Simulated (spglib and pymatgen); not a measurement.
Simulated powder pattern, Fe Kα, λ = 1.93735 Å (kinematic, ideal powder, no thermal factors, no anomalous dispersion; the 14 strongest lines at most, above 1 %, up to 2θ = 90°):

| 2θ (°) | I/Imax (%) |
|---|---|
| 32.79 | 13 |
| 37.35 | 13 |
| 43.03 | 11 |
| 47.79 | 49 |
| 47.82 | 100 |
| 48.59 | 24 |
| 48.96 | 20 |
| 53.57 | 14 |
| 53.65 | 13 |
| 54.11 | 68 |
| 54.19 | 34 |
| 60.83 | 12 |
| 75.12 | 16 |
| 75.66 | 11 |

To which candidate does the pattern belong?
(A) TbGa2Ni3, P-62m (No. 189), a = b = 8.7144 Å, c = 4.0421 Å, α = β = 90.00°, γ = 120.00°
(B) Tb6GaNi2, Immm (No. 71), a = 9.3155 Å, b = 9.5709 Å, c = 10.0040 Å, α = β = γ = 90.00°
(C) Tb4Ga16Co3, P4/mmm (No. 123), a = b = 5.9748 Å, c = 11.0079 Å, α = β = γ = 90.00°
(D) Tb2(Ga3Co)3, Cmcm (No. 63), a = 12.7597 Å, b = 7.3807 Å, c = 9.4183 Å, α = β = γ = 90.00°

D, Tb2(Ga3Co)3, Cmcm (No. 63), a = 12.7597 Å, b = 7.3807 Å, c = 9.4183 Å, α = β = γ = 90.00°

Other candidates: TbGa2Ni3, DFT-relaxed, Materials Project mp-1217547; Tb6GaNi2, DFT-relaxed, Materials Project mp-1188114; Tb4Ga16Co3, DFT-relaxed, Materials Project mp-1191665.

Coordinates from mp-1193699 of the Materials Project (computed, not measured). (spglib and pymatgen; tolerance 0.01 Å.)
